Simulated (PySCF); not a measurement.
Gas-phase reaction: 3 CH3NH2 = CH2NH + 2 NH3 + 2 CH3

Energies from PySCF (xtb for GFN2), thermal terms from the rigid-rotor harmonic-oscillator model, ideal gas at 1 bar. † marks an energy on the PBE0/def2-TZVP geometry and frequencies; other levels use their own. CCSD(T) freezes the core. 6-31G* has spherical d functions here. Open shells (unrestricted): CH3 (multiplicity 2); the rest are closed-shell singlets. GFN2 has no spin-polarisation term. B3LYP is the form with VWN-RPA correlation. CH2NH: computed as isolated molecules; such fragments, hydroxides, amides, oligomers or adducts are transient or little studied in the gas. CCSD(T) isn't extrapolated to the basis-set limit.

```json
[
 {"level": "B3LYP/6-31G*", "ΔH°(298 K), kJ": "375"},
 {"level": "B3LYP/def2-TZVP†", "ΔH°(298 K), kJ": "[?]"},
 {"level": "CCSD(T)/def2-TZVPP†", "ΔH°(298 K), kJ": "344"},
 {"level": "GFN2-xTB", "ΔH°(298 K), kJ": "605"},
 {"level": "HF/6-31G*", "ΔH°(298 K), kJ": "247"},
 {"level": "HF/def2-TZVP†", "ΔH°(298 K), kJ": "[?]"},
 {"level": "M06-2X/def2-TZVP†", "ΔH°(298 K), kJ": "376"},
 {"level": "PBE/def2-SVP", "ΔH°(298 K), kJ": "404"},
 {"level": "PBE/def2-TZVP†", "ΔH°(298 K), kJ": "[?]"},
 {"level": "r2SCAN/def2-TZVP†", "ΔH°(298 K), kJ": "330"},
 {"level": "ωB97M-V/def2-TZVP†", "ΔH°(298 K), kJ": "[?]"}
]
```

Problem. Some entries are withheld; supply them.

Solution. 
- B3LYP/def2-TZVP†, ΔH°(298 K), kJ: 329
- HF/def2-TZVP†, ΔH°(298 K), kJ: 218
- PBE/def2-TZVP†, ΔH°(298 K), kJ: 363
- ωB97M-V/def2-TZVP†, ΔH°(298 K), kJ: 367
